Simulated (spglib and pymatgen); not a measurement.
Total pair distribution g(r) of the ideal crystal, all pairs weighted alike, broadened by a Gaussian of σ = 0.08 Å:

```
r (Å) | g(r)
      2.2 |  0.00
      2.3 |  0.02
      2.4 | #### 0.44
      2.5 | #################### 2.29
      2.6 | ############################## 3.52
      2.7 | ##################### 2.42
      2.8 | ############## 1.61
      2.9 | ####### 0.82
      3.0 | # 0.14
      3.1 |  0.01
      3.2 |  0.00
      3.3 |  0.00
      3.4 |  0.00
      3.5 | # 0.12
      3.6 | ####### 0.81
      3.7 | ############# 1.54
      3.8 | ############ 1.36
      3.9 | ###### 0.76
      4.0 | #### 0.50
      4.1 | ############### 1.80
      4.2 | ########################## 3.01
      4.3 | ######################### 2.93
      4.4 | ################ 1.83
      4.5 | ############ 1.37
      4.6 | ####### 0.85
      4.7 | ##### 0.62
      4.8 | ######## 0.97
      4.9 | ########### 1.28
      5.0 | ######## 0.99
      5.1 | ######### 1.06
      5.2 | ####### 0.78
      5.3 | # 0.15
      5.4 | # 0.11
      5.5 | ### 0.30
      5.6 | ## 0.23
      5.7 | ## 0.18
      5.8 | ## 0.24
      5.9 | ###### 0.67
      6.0 | ############# 1.55
```

### Question
To which candidate does the pair distribution belong?
A) La2TeI2, R-3m, hexagonal axes (No. 166), a = b = 4.5669 Å, c = 33.3111 Å, α = β = 90.00°, γ = 120.00°
B) Te7As5I, Cm (No. 8), a = 14.9148 Å, b = 4.0323 Å, c = 14.5723 Å, α = γ = 90.00°, β = 109.98°
C) CuTe2I, P2₁/c (No. 14), a = 8.6501 Å, b = 5.1447 Å, c = 13.1887 Å, α = γ = 90.00°, β = 115.29°
D) NbCu3Te4, P-43m (No. 215), a = b = c = 5.9719 Å, α = β = γ = 90.00°

### Answer
C, CuTe2I, P2₁/c (No. 14), a = 8.6501 Å, b = 5.1447 Å, c = 13.1887 Å, α = γ = 90.00°, β = 115.29°

Other candidates: Te7As5I, DFT-relaxed, Materials Project mp-541032; La2TeI2, DFT-relaxed, Materials Project mp-543029; NbCu3Te4, DFT-relaxed, Materials Project mp-991676.

Coordinates from mp-31037 of the Materials Project (computed, not measured). Worked out with spglib and pymatgen to 0.01 Å.
